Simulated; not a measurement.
Someone proposes this structure and relaxes it. [Al(Me)(OH)2]+, multiplicity 2.

```xyz
9

Al     0.4328     0.3924     0.0476
C     -1.0647    -0.9305    -0.1089
H     -0.7391    -1.8142    -0.5889
H     -1.8951    -0.5174    -0.6573
H     -1.4103    -1.2389     0.9038
O      0.2702     1.8428    -0.7690
H      0.2386     2.6404    -1.2044
O      1.7379    -0.0351     0.9204
H      2.4297    -0.3395     1.4567
```
Charge +1, spin multiplicity 2.

Describe the outcome of relaxing it with PBE0/def2-TZVP, unrestricted as run.

After 14 energy evaluations the energy has fallen by 82.5 kJ/mol and the intended bonds are there, in a shape that is planar with angles of 110°, 110° and 140°. The end point (C1): very flat minimum (lowest mode 11 cm⁻¹; its symmetry is not resolved).

Final distances Al1–C2 2.228 Å, Al1–O6 1.631 Å, Al1–O8 1.630 Å; angles at Al1 110, 110, 140°.

No other multiplicity that converged ends lower. At the end point <S²> = 0.76. Bonds are judged by distance (1.2 times the sum of covalent radii, 1.32 for bridging hydrogen, 1.5 where pieces are held stiffly; atoms across a flat four-ring of two O, N, S or halogen bridges, and doubly bridged s-block atoms, are not joined).
